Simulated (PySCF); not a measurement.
Gas-phase reaction: 4 SbBr3 = Sb4 + 6 Br2

Computed with PySCF and rigid-rotor harmonic-oscillator thermochemistry at 1 bar. † marks an energy on the PBE0/def2-TZVP geometry and frequencies. CCSD(T) freezes the core. All species are closed-shell singlets. Sb: scalar-relativistic def2 core potential, no spin-orbit coupling. Br: all electrons, no relativistic terms. CCSD(T) isn't extrapolated to the basis-set limit; its ΔH°(298 K) is 1096.9 kJ in def2-SVP and 1109.8 kJ in def2-TZVPP. The harmonic model lacks anharmonicity and excited electronic states, which grow with temperature; levels with a mode under 35 cm⁻¹ are left out. Soft modes under 120 cm⁻¹ make the harmonic entropy rough for SbBr3.

ΔH° and ΔS° at 298 K: BLYP/def2-TZVP† 1125 kJ, 330 J/K; CCSD(T)/def2-SVP† 1097 kJ, 330 J/K; HF/def2-TZVP† 1240 kJ, 330 J/K; PBE0/def2-SVP† 1146 kJ, 330 J/K; LDA/def2-TZVP† 1192 kJ, 330 J/K; ωB97M-V/def2-TZVP† 1193 kJ, 330 J/K.

Task: With the heat capacities included, give log10 K (1 bar) at 600, 800, 1400, 1600, 1800 K from BLYP/def2-TZVP†, CCSD(T)/def2-SVP†, HF/def2-TZVP†, PBE0/def2-SVP†, LDA/def2-TZVP†, ωB97M-V/def2-TZVP†.

Result: 
```json
[
 {"T (K)": "600", "BLYP/def2-TZVP†": "-80.9", "CCSD(T)/def2-SVP†": "-78.5", "HF/def2-TZVP†": "-91.0", "PBE0/def2-SVP†": "-82.8", "LDA/def2-TZVP†": "-86.8", "ωB97M-V/def2-TZVP†": "-86.9"},
 {"T (K)": "800", "BLYP/def2-TZVP†": "-56.7", "CCSD(T)/def2-SVP†": "-54.9", "HF/def2-TZVP†": "-64.2", "PBE0/def2-SVP†": "-58.1", "LDA/def2-TZVP†": "-61.1", "ωB97M-V/def2-TZVP†": "-61.1"},
 {"T (K)": "1400", "BLYP/def2-TZVP†": "-25.7", "CCSD(T)/def2-SVP†": "-24.7", "HF/def2-TZVP†": "-30.0", "PBE0/def2-SVP†": "-26.5", "LDA/def2-TZVP†": "-28.2", "ωB97M-V/def2-TZVP†": "-28.3"},
 {"T (K)": "1600", "BLYP/def2-TZVP†": "-20.6", "CCSD(T)/def2-SVP†": "-19.7", "HF/def2-TZVP†": "-24.4", "PBE0/def2-SVP†": "-21.3", "LDA/def2-TZVP†": "-22.8", "ωB97M-V/def2-TZVP†": "-22.9"},
 {"T (K)": "1800", "BLYP/def2-TZVP†": "-16.7", "CCSD(T)/def2-SVP†": "-15.9", "HF/def2-TZVP†": "-20.0", "PBE0/def2-SVP†": "-17.3", "LDA/def2-TZVP†": "-18.6", "ωB97M-V/def2-TZVP†": "-18.6"}
]
```
